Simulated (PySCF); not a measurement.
Isomers of C2H5B. Gas-phase values, no solvent. One relaxed conformer stands for each flexible species; it need not be the lowest. Strings in code marks are SMILES.

The numbers are results of PySCF with B3LYP-D3(BJ)/def2-TZVP, not measurements. B3LYP has the VWN-RPA correlation part, as in Gaussian. Delta-SCF ions had no search for a lower state. Excitations are Tamm–Dancoff values on a coarser integration grid. The basis has no diffuse functions, so Rydberg states are missing or too high.

| species | dipole moment (D) | HOMO (eV) | S1 oscillator strength | S1 excitation (TDA) (eV) | vertical ionisation energy (Delta-SCF) (eV) |
|---|---|---|---|---|---|
| `[H]/B=C/C` | 0.21 | -6.07 | 0.000 | 2.90 | 8.65 |
| `CB=C` | 1.72 | -5.97 | 0.000 | 3.48 | 8.57 |
| `BC=C` | – | … | 0.000 | … | 10.91 |
| `B1CC1` | 0.20 | -7.23 | … | 4.16 | … |

Problem. Fill in the missing entries.

Solution. 
- `BC=C`, HOMO (eV): -8.25
- `BC=C`, S1 excitation (TDA) (eV): 5.28
- `B1CC1`, S1 oscillator strength: 0.000
- `B1CC1`, vertical ionisation energy (Delta-SCF) (eV): 9.92
